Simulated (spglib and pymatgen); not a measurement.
An unreduced description of a crystal follows.

```xyz
5
Lattice="-2.1262 2.1262 5.3402 4.2524 0.0000 0.0000 0.0000 4.2524 0.0000" Properties=species:S:1:pos:R:3 pbc="T T T"
Ag    -0.3208     2.4133     2.1814
Ag     1.8053     4.5395     2.1814
Pr     1.8053     2.4133     4.8514
Si     1.8053     2.4133     0.6737
Si    -0.3208     4.5395     3.6890
```

Question: What is the symmetry of this crystal? Give space group, standard cell and sites.

Answer: Tetragonal, point group 4/mmm, Pearson symbol tI10; the primitive cell holds 5 atoms. Sites, in one of the equivalent choices of origin:

Space group I4/mmm (No. 139); a = 4.2524 Å, b = 4.2524 Å, c = 10.6804 Å, α = 90.00°, β = 90.00°, γ = 90.00°

| atom | site | symmetry | x | y | z |
|---|---|---|---|---|---|
| Pr | 2a | 4/mmm | 0.0000 | 0.0000 | 0.0000 |
| Si | 4e | 4mm | 0.0000 | 0.0000 | 0.3912 |
| Ag | 4d | -4m2 | 0.0000 | 0.5000 | 0.2500 |

The structure is the DFT-relaxed one (GGA, GGA+U or r2SCAN) of Materials Project entry mp-31203. By spglib and pymatgen, symprec 0.01 Å.
